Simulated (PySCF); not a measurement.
Gas-phase reaction: 3 BHCl₂ ⇌ B + 3 H + 2 BCl₃

Method: PySCF energies (xtb for GFN2) plus ideal-gas RRHO corrections (1 bar). † marks an energy on the PBE0/def2-TZVP geometry and frequencies; other levels use their own. CCSD(T) freezes the core. Open shells (unrestricted): B (multiplicity 2, electronic degeneracy 6), H (multiplicity 2); the rest are closed-shell singlets. GFN2 has no spin-polarisation term. Spin-orbit splitting is ignored; it lowers the true energy and changes the entropy of B. CCSD(T) isn't extrapolated to the basis-set limit; its ΔH°(298 K) is 1121.6 kJ in def2-SVP and 1148.0 kJ in def2-TZVPP. The harmonic model lacks anharmonicity and excited electronic states, which grow with temperature; levels with a mode under 35 cm⁻¹ are left out.

ΔH° and ΔS° at 298 K: BLYP/def2-TZVP† 1171 kJ, 273 J/K; CCSD(T)/def2-SVP† 1122 kJ, 273 J/K; GFN2-xTB 1622 kJ, 279 J/K.

**Question.** With the heat capacities included, give log10 K (1 bar) at 500, 1000, 1200, 1400, 1800 K from BLYP/def2-TZVP†, CCSD(T)/def2-SVP†, GFN2-xTB.

**Answer.** 
```csv
T (K),BLYP/def2-TZVP†,CCSD(T)/def2-SVP†,GFN2-xTB
500,-107.8,-102.6,-154.5
1000,-45.7,-43.1,-68.9
1200,-35.3,-33.1,-54.5
1400,-27.8,-25.9,-44.3
1800,-17.8,-16.3,-30.5
```
